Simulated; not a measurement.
A user runs the unnamed code on LaAlO3 (Pm-3m, 5 atoms in the cell) and asks whether the run is sound. The aim is a self-consistent single point with DFT, PBE, plane waves, default PAW files.

Cell that was meant: a = 3.7830 Å, b = 3.7830 Å, c = 3.7830 Å, α = 90.00°, β = 90.00°, γ = 90.00°.

Part of the input:

Input for the unnamed code:
```yaml
    - { symbol: O, position_ang: [0.000000, 0.000000, 1.891475] }
basis:
  ecutwfc: 420.0
  ecutrho_ratio: 2
kpoints:
  mp_grid:
    grid: [9, 9, 9]
```

The program printed (abridged):

```
WARN basis.ecutrho_ratio = 2 (ecutrho = 840 eV) is below the records' recommended cutoff
   [... lines left out ...]
Symmetry: 48 space group operations
Space group: Pm-3m (ITA 221), of the structure as read, at distance tolerance 3.8e-5 Å
k-points: 35 of 729
Initial density: superposition of atomic densities (neutral atoms: chi_scale 0, normalization atom), corrected by the library's trained network
Initial wavefunctions: pseudopotential atomic-orbital guess
Eigensolver: davidson
Functional: x = pbe(κ = 0.804, μ = 0.2195149727645171), c = pbe(β = 0.06672455060314922)
SCF iter   1: F=—  HF=-8498.830812 eV  |F-HF|=—  |Δ(HF+E_count)|=         —  Δρ=1.23e-3  dr2=1.55e-4  ethr=1.77e-3  ⟨swp⟩=3.1  Hψ=2950  notcnv=0  defer=63
all-band conjugate gradients solve this SCF's bands
preconditioner: auto → Resta (q_TF=auto, 2.499 Å⁻¹)
SCF iter   2: F=—  HF=-8498.830896 eV  |F-HF|=—  |Δ(HF+E_count)|=   8.38e-5  Δρ=6.75e-4  dr2=4.62e-5  ethr=4.83e-7  ⟨swp⟩=2.0  Hψ=1618  notcnv=0  defer=83
   [... lines left out ...]
iter 5 did not close the SCF: its close was put off for the readings that it lacked (scf_convergence_deferred on its scf_iter line)
SCF iter   5: F=-8498.832196 eV  HF=-8498.832196 eV  |F-HF|=1.49e-8  |Δ(HF+E_count)|=   6.01e-8  Δρ=1.15e-5  dr2=4.51e-8  ethr=1.90e-9  ⟨swp⟩=2.7  Hψ=1218  notcnv=0  defer=49
SCF iter   6: F=-8498.832196 eV  HF=-8498.832196 eV  |F-HF|=3.67e-9  |Δ(HF+E_count)|=   4.94e-9  Δρ=5.49e-6  dr2=4.43e-9  ethr=1.41e-10  ⟨swp⟩=7.4  Hψ=3437  notcnv=0
SCF 1 converged in 6 iterations: F = -8498.832196 eV  dr2 = 4.43e-9
Free energy (F): -8498.832196 eV
Internal energy: -8498.832196 eV  (E = F + TS)
E sigma→0 (E₀):  -8498.832196 eV
Fermi energy:    11.496845 eV
--- Forces (eV/Å), atoms counted from 1 ---
  atom   1  La    -0.00000000     0.00000000     0.00000000
   [... zero for the other atoms too ...]
--- Stress (GPa, compression-positive) ---
        5.405850       0.000000       0.000000
       -0.000000       5.405850       0.000000
        0.000000       0.000000       5.405850
  P = ⅓ Tr σ = 5.4059 GPa (54.059 kbar)
  The stress holds the Pulay correction, which leaves out the density cutoff's part. Without it, at fixed plane waves, as pw.x and ABINIT print it …
settings of this run that can trade accuracy for cost: basis.ecutrho_ratio < 4. Do not mix this run's numbers with those of runs without the same settings …
```

### Question
Can these results be used? Check the input.

### Answer
The run is not sound. The fault is a density cutoff or grid that is too coarse. The charge density holds wave vectors up to twice those of the orbitals (four times the energy cutoff), and augmentation charges need more still. To fix it, restore the density cutoff. The run converged in 6 iterations without an error; against the sound input the free energy drops by 4.4 meV/atom and the pressure goes from 4.70 to 5.41 GPa. The full log also holds (shortened here): “WARN basis.ecutrho_ratio = 2 (ecutrho = 840 eV) is below the records' recommended cutoff”. At a fixed set of plane waves, without the program's Pulay estimate, the pressure is 4.69 GPa against 4.01 GPa.

The sound input it was made from differs as follows (other fixes are possible):
```diff
-  ecutrho_ratio: 2
```

With that input, the run converged in 6 iterations: free energy E − TS (on the zero of these files) -8498.8102 eV; pressure 4.70 GPa (DFT, PBE, plane waves, default PAW files).

On the sound input: the starting cell comes from a database of computed structures (which also holds hypothetical and non-ambient phases and stackings), without a prior relaxation at this level. With a pressure of about 5 GPa the cell is away from its equilibrium volume at this level. The unnamed code's pressure includes its estimate of the finite-basis (Pulay) stress. Without the estimate this run gives 4.01 GPa.
